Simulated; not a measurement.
Cartesian coordinates (Å):
```xyz
9

Zr     0.2743    -0.0410    -0.0298
O     -1.1514    -0.9972    -0.9189
H     -1.8557    -1.4736    -1.3578
O      1.8260     0.0184    -1.1814
H      2.5930     0.0461    -1.7528
O      0.7280    -0.9462     1.6170
H      0.9477    -1.3928     2.4342
O     -0.3054     1.7608     0.3639
H     -0.5891     2.6538     0.5577
```
Charge 0, spin multiplicity 1.

Calculation: frozen-core CCSD(T)/def2-TZVPP // r2SCAN-D4/def2-SVP.

```json
{
 "HF energy": "-348.72836 Ha",
 "MP2 correlation energy": "-1.32263 Ha"
}
```

Problem. Estimate the CCSD correlation energy, the (T) correction, the total energy and the T1 diagnostic.

Solution. 
The CCSD correlation energy comes out as -1.31992 Ha and the (T) correction is -0.05181 Ha. The CCSD(T) total energy comes out as -350.10009 Ha and the T1 diagnostic is 0.016.
